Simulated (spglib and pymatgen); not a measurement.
Space group P-3m1 (No. 164); a = b = 3.9629 Å, c = 8.4089 Å, α = β = 90.00°, γ = 120.00°

```tsv
atom	site	symmetry	x	y	z
Pr	2d	3m.	0.6667	0.3333	0.1812
C	1b	-3m.	0.0000	0.0000	0.5000
N	2c	3m.	0.0000	0.0000	0.3528
O	2d	3m.	0.3333	0.6667	0.1037
```

All C atoms are moved by 0.15 Å along [010], the rest is kept.

Problem. Give the symmetry of the changed crystal and its independent sites.

Solution. Monoclinic, point group 2 (order 2, from 12), Pearson symbol mS14. Sites in one of the equivalent settings:

Space group C2 (No. 5); a = 6.8639 Å, b = 3.9629 Å, c = 8.4089 Å, α = 90.00°, β = 90.00°, γ = 90.00°

```tsv
atom	site	symmetry	x	y	z
Pr	4c	1	0.3333	0.0000	0.1812
C	2b	2	0.5000	0.5379	0.5000
N	4c	1	0.0000	0.0000	0.3528
O	4c	1	0.1667	0.5000	0.1037
```

Coordinates from mp-9497 of the Materials Project (computed, not measured). By spglib and pymatgen, symprec 0.01 Å.
